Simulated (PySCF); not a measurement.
Gas-phase reaction: 2 GaBr + 6 Cl → 2 GaCl₃ + Br₂

Method: PySCF energies plus ideal-gas RRHO corrections (1 bar). † marks an energy on the PBE0/def2-TZVP geometry and frequencies; other levels use their own. 6-31G* has spherical d functions here. Open shells (unrestricted): Cl (multiplicity 2, electronic degeneracy 6); the rest are closed-shell singlets. Spin-orbit splitting is ignored; it lowers the true energy and changes the entropy of Cl. B3LYP is the form with VWN-RPA correlation. Br, Ga: all electrons, no relativistic terms. The harmonic model lacks anharmonicity and excited electronic states, which grow with temperature; levels with a mode under 35 cm⁻¹ are left out.

ΔH° and ΔS° at 298 K: B3LYP/6-31G* -1367 kJ, -613 J/K; B3LYP/def2-TZVP† -1429 kJ, -616 J/K; BLYP/def2-TZVP† -1399 kJ, -616 J/K.

### Question
With the heat capacities included, give log10 K (1 bar) at 600, 800, 1600, 2000, 2500 K from B3LYP/6-31G*, B3LYP/def2-TZVP†, BLYP/def2-TZVP†.

### Answer
```tsv
T (K)	B3LYP/6-31G*	B3LYP/def2-TZVP†	BLYP/def2-TZVP†
600	86.9	92.2	89.5
800	57.1	61.0	59.0
1600	12.5	14.3	13.4
2000	3.6	5.0	4.2
2500	-3.5	-2.4	-3.1
```
